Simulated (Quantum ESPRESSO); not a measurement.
Cost against accuracy: vacuum between outermost atoms (Å) for the (001) slab of TaN (cut from a parent of space group no. 225; 8 atoms in the cell)

Cell: a = 3.1489 Å, b = 4.4532 Å, c = 20.6339 Å, α = 90.00°, β = 90.00°, γ = 135.00°.

Computed with PBE, SSSP 1.1.2 efficiency (PBE) pseudopotentials (plane waves; Quantum ESPRESSO 7.5).

Base settings: ecutwfc = 45 Ry; ecutrho = 360 Ry; occupations = smearing; smearing = marzari-vanderbilt; degauss = 0.0073499 Ry; potentials = {N: N.pbe-n-radius_5.UPF, Ta: Ta_pbe_v1.uspp.F.UPF}; K_POINTS = automatic 9 9 1 0 0 0; conv_thr = 1e-09 Ry; mixing_beta = 0.4.

Misses are taken against the tightest run, 28.0, which need not be fully converged itself. The energy is the free energy per atom.

The count of work is k-points × plane waves × bands × iterations; it is no time, and leaves out set-up, grids and terms that scale otherwise. Core times come from one kind of shared machine and are given to one figure; runs under 30 s give none.

The starting cell comes from a database of computed structures (which also holds hypothetical and non-ambient phases and stackings), without a prior relaxation at this level. The slab is cut from that crystal, and its faces are unrelaxed. Its lattice was rescaled in the plane by a random factor within 2.5 % of one. Spin polarisation is off. In the base run, forces exceed 1 eV/Å.

The runs (vacuum between outermost atoms (Å)): 3.0 | 4.0 | 5.0 | 6.0 | 8.0 | 10.0 | 12.0 | 14.0 | 15.0 | 18.0 | 22.0 | 28.0.

Which is the coarsest setting among those run that, with all tighter ones, holds the energy within 20 meV/atom of the reference, and what does it save?

6.0, off by 18 meV/atom; it needs 0.39 of the reference's count of work and about 0.4 of the reference's time.

Which is the coarsest setting among those run that, with all tighter ones, holds the energy within 10 meV/atom of the reference, and what does it save?

8.0, off by 3.1 meV/atom; its saving against the reference is no more than about a factor of 2 in the count of work.

What does the step from 4.0 to 22.0 buy?

It takes the miss in the energy from 55 to 0.02 meV/atom, for 2.5 times the count of work and roughly 3 times the time.

```tsv
vacuum between outermost atoms (Å)	energy less reference (meV/atom)	largest difference in the force on any atom (eV/Å)	count of work / reference	core time / reference (rough)
3.0	-27.80	1.099	0.32	0.2
4.0	-55.13	0.908	0.35	0.2
5.0	-36.95	0.600	0.38	0.3
6.0	-17.55	0.250	0.39	0.4
8.0	-3.08	0.032	0.51	0.4
10.0	-0.48	0.003	0.54	0.3
12.0	-0.08	0.000	0.54	0.3
14.0	-0.02	0.000	0.68	0.5
15.0	0.01	0.000	0.67	0.6
18.0	-0.01	0.000	0.81	0.8
22.0	-0.02	0.000	0.88	0.8
28.0	0.00	0.000	1.0	1
```
